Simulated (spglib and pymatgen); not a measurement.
Gd₂MgPtO₆ structure problem

This cell was written in a non-standard basis with a shifted origin.

```
CELL_PARAMETERS angstrom
     -5.36737    -5.69632     0.00000
      0.04520     0.00000     7.71118
      0.00000     5.69632     0.00000
ATOMIC_POSITIONS crystal
  Gd 0.75062 0.80664 0.78059
  Gd 0.71120 0.30504 0.60273
  Gd 0.25062 0.30664 0.64215
  Gd 0.21120 0.80504 0.74117
  Mg 0.73091 0.05584 0.19166
  Mg 0.23091 0.55584 0.19166
  O  0.34210 0.80747 0.26328
  O  0.53763 0.11125 0.69450
  O  0.54207 0.49907 0.70231
  O  0.84210 0.30747 0.34242
  O  0.42419 0.50043 0.08106
  O  0.41975 0.11261 0.07999
  O  0.61972 0.80421 0.04090
  O  0.04207 0.99907 0.30333
  O  0.91975 0.61261 0.68101
  O  0.03763 0.61125 0.30226
  O  0.11972 0.30421 0.12004
  O  0.92419 0.00043 0.68882
  Pt 0.23091 0.05584 0.19166
  Pt 0.73091 0.55584 0.19166
```

Task: Determine the space group and list the independent atoms.

Result: Monoclinic, point group 2/m, Pearson symbol mP20; the primitive cell holds 20 atoms. Sites, in one of the equivalent choices of origin:

Space group P2₁/c (No. 14); a = 5.3674 Å, b = 5.6963 Å, c = 9.3695 Å, α = 90.00°, β = 124.61°, γ = 90.00°

```tsv
atom	site	symmetry	x	y	z
Gd	4e	1	0.2311	0.4308	0.2508
Mg	2d	-1	0.5000	0.0000	0.5000
Pt	2a	-1	0.0000	0.0000	0.0000
O	4e	1	0.3596	0.0396	0.2484
O	4e	1	0.1321	0.1995	0.4432
O	4e	1	0.7487	0.1961	0.0554
```

Structure: Materials Project mp-1212711, relaxed with DFT. (spglib and pymatgen; tolerance 0.01 Å.)
